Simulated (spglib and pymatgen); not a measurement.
Space group Fd-3m, origin choice 1 (No. 227); a = b = c = 10.1504 Å, α = β = γ = 90.00°

```tsv
atom	site	symmetry	x	y	z
Dy	16d	.-3m	0.6250	0.6250	0.6250
Ru	16c	.-3m	0.1250	0.1250	0.1250
O	8b	-43m	0.5000	0.5000	0.5000
O	48f	2.mm	0.0000	0.0000	0.2123
```

Task: How many optical modes are there at Γ, of which symmetry, and which show in IR and Raman spectra?

Result: Point group m-3m, 22 atoms in the primitive cell, 66 modes. Γ = A1g + Eg + 2T1g + 4T2g + 3A2u + 3Eu + 8T1u + 4T2u. Acoustic: T1u. IR active: 7T1u. Raman active: A1g + Eg + 4T2g. Silent: 2T1g + 3A2u + 3Eu + 4T2u. (Labels as in phonopy's character tables, standard setting.)

The structure is the DFT-relaxed one (GGA, GGA+U or r2SCAN) of Materials Project entry mp-14968. By spglib and pymatgen, symprec 0.01 Å.
